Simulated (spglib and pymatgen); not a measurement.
**Fe3BO5 in Pbam**

Space group Pbam (No. 55); a = 9.3814 Å, b = 12.4008 Å, c = 3.0518 Å, α = β = γ = 90.00°

```json
[
 {"atom": "Fe", "site": "2d", "symmetry": "..2/m", "x": "0.0000", "y": "0.5000", "z": "0.5000"},
 {"atom": "Fe", "site": "4h", "symmetry": "..m", "x": "0.2456", "y": "0.1122", "z": "0.5000"},
 {"atom": "Fe", "site": "4g", "symmetry": "..m", "x": "0.0029", "y": "0.2756", "z": "0.0000"},
 {"atom": "Fe", "site": "2a", "symmetry": "..2/m", "x": "0.0000", "y": "0.0000", "z": "0.0000"},
 {"atom": "B", "site": "4h", "symmetry": "..m", "x": "0.2738", "y": "0.3606", "z": "0.5000"},
 {"atom": "O", "site": "4h", "symmetry": "..m", "x": "0.3479", "y": "0.4565", "z": "0.5000"},
 {"atom": "O", "site": "4h", "symmetry": "..m", "x": "0.1268", "y": "0.3598", "z": "0.5000"},
 {"atom": "O", "site": "4g", "symmetry": "..m", "x": "0.1046", "y": "0.1402", "z": "0.0000"},
 {"atom": "O", "site": "4g", "symmetry": "..m", "x": "0.3946", "y": "0.0814", "z": "0.0000"},
 {"atom": "O", "site": "4h", "symmetry": "..m", "x": "0.3476", "y": "0.2644", "z": "0.5000"}
]
```

Task: Decompose the zone-centre vibrations into irreducible representations and say which are IR or Raman active.

Result: Point group mmm, 36 atoms in the primitive cell, 108 modes. Γ = 16Ag + 16B1g + 8B2g + 8B3g + 10Au + 10B1u + 20B2u + 20B3u. Acoustic: B1u + B2u + B3u. IR active: 9B1u + 19B2u + 19B3u. Raman active: 16Ag + 16B1g + 8B2g + 8B3g. Silent: 10Au. (Labels as in phonopy's character tables, standard setting.)

Task: Which tensor components does the point group allow?

Result: 
```
Quantity                                                                               Result
------------------------  -------------------------------------------------------------------
Point group                                                                               mmm
Centre of inversion                                                                       yes
Chiral (Sohncke) group                                                                     no
Spontaneous polarisation                                                            forbidden
Dielectric tensor                                       3 independent; non-zero ε11, ε22, ε33
Piezoelectric tensor                                                                 all zero
Elastic tensor            9 independent; non-zero C11, C12, C13, C22, C23, C33, C44, C55, C66
```

(Cartesian frame: a along x, b in the xy plane; Voigt indices.)

Coordinates from mp-22223 of the Materials Project (computed, not measured). (spglib and pymatgen; tolerance 0.01 Å.)
